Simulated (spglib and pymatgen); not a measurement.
# Tb2WO6: one structure

Given:

```
CELL_PARAMETERS angstrom
      7.65037     0.00000     0.00000
      0.00000     5.36085     0.00000
     -2.83639     0.00000    11.04397
ATOMIC_POSITIONS crystal
  Tb 0.00000 0.73750 0.25000
  Tb 0.00000 0.26250 0.75000
  Tb 0.20240 0.18810 0.07730
  Tb 0.79760 0.81190 0.92270
  Tb 0.79760 0.18810 0.42270
  Tb 0.20240 0.81190 0.57730
  Tb 0.50000 0.68270 0.25000
  Tb 0.50000 0.31730 0.75000
  W  0.27840 0.25350 0.38650
  W  0.72160 0.74650 0.61350
  W  0.72160 0.25350 0.11350
  W  0.27840 0.74650 0.88650
  O  0.06320 0.03890 0.39620
  O  0.93680 0.96110 0.60380
  O  0.93680 0.03890 0.10380
  O  0.06320 0.96110 0.89620
  O  0.14840 0.52190 0.43000
  O  0.85160 0.47810 0.57000
  O  0.85160 0.52190 0.07000
  O  0.14840 0.47810 0.93000
  O  0.21480 0.46220 0.22910
  O  0.78520 0.53780 0.77090
  O  0.78520 0.46220 0.27090
  O  0.21480 0.53780 0.72910
  O  0.28980 0.98660 0.27200
  O  0.71020 0.01340 0.72800
  O  0.71020 0.98660 0.22800
  O  0.28980 0.01340 0.77200
  O  0.36560 0.84760 0.04750
  O  0.63440 0.15240 0.95250
  O  0.63440 0.84760 0.45250
  O  0.36560 0.15240 0.54750
  O  0.50920 0.35890 0.38770
  O  0.49080 0.64110 0.61230
  O  0.49080 0.35890 0.11230
  O  0.50920 0.64110 0.88770
```

What is the symmetry of this crystal? Give space group, standard cell and sites.

Monoclinic, point group 2/m, Pearson symbol mP36; the primitive cell holds 36 atoms. Sites, in one of the equivalent choices of origin:

Space group P2/c (No. 13); a = 7.650 Å, b = 5.361 Å, c = 11.402 Å, α = 90.00°, β = 104.40°, γ = 90.00°

```csv
atom,site,symmetry,x,y,z
Tb,2e,2,0.0000,0.7375,0.2500
Tb,4g,1,0.2024,0.1881,0.0773
Tb,2f,2,0.5000,0.6827,0.2500
W,4g,1,0.2784,0.2535,0.3865
O,4g,1,0.0632,0.0389,0.3962
O,4g,1,0.1484,0.5219,0.4300
O,4g,1,0.2148,0.4622,0.2291
O,4g,1,0.2898,0.0134,0.7720
O,4g,1,0.3656,0.1524,0.5475
O,4g,1,0.4908,0.3589,0.1123
```

Structure: Materials Project mp-771017, relaxed with DFT. Analysis: spglib and pymatgen, 0.01 Å.
